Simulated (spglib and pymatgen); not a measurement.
```cif
data_Al8O20Ti4
_chemical_formula_sum 'Ti4 Al8 O20'
_space_group_name_H-M_alt 'Cmcm'
_space_group_IT_number 63
_space_group_name_Hall '-C 2c 2'
_cell_length_a 3.59239
_cell_length_b 9.34333
_cell_length_c 9.66644
_cell_angle_alpha 90.000
_cell_angle_beta 90.000
_cell_angle_gamma 90.000
loop_
_space_group_symop_operation_xyz
  'x, y, z'
  '-x, -y, -z'
  '-x, -y, z+1/2'
  'x, y, -z+1/2'
  'x, -y, -z'
  '-x, y, z'
  '-x, y, -z+1/2'
  'x, -y, z+1/2'
  'x+1/2, y+1/2, z'
  '-x+1/2, -y+1/2, -z'
  '-x+1/2, -y+1/2, z+1/2'
  'x+1/2, y+1/2, -z+1/2'
  'x+1/2, -y+1/2, -z'
  '-x+1/2, y+1/2, z'
  '-x+1/2, y+1/2, -z+1/2'
  'x+1/2, -y+1/2, z+1/2'
loop_
_atom_site_label
_atom_site_type_symbol
_atom_site_symmetry_multiplicity
_atom_site_Wyckoff_symbol
_atom_site_fract_x
_atom_site_fract_y
_atom_site_fract_z
_atom_site_occupancy
Ti1 Ti 4 c 0.00000 0.31546 0.25000 1
Al1 Al 8 f 0.00000 0.64056 0.05581 1
O1 O 8 f 0.00000 0.18750 0.06626 1
O2 O 8 f 0.00000 0.45563 0.11671 1
O3 O 4 c 0.00000 0.73477 0.25000 1
```

Task: How many optical modes are there at Γ, of which symmetry, and which show in IR and Raman spectra?

Result: Point group mmm, 16 atoms in the primitive cell, 48 modes. Γ = 8Ag + 5B1g + 3B2g + 8B3g + 3Au + 8B1u + 8B2u + 5B3u. Acoustic: B1u + B2u + B3u. IR active: 7B1u + 7B2u + 4B3u. Raman active: 8Ag + 5B1g + 3B2g + 8B3g. Silent: 3Au. (Labels as in phonopy's character tables, standard setting.)

Structure: Materials Project mp-4930, relaxed with DFT. By spglib and pymatgen, symprec 0.01 Å.
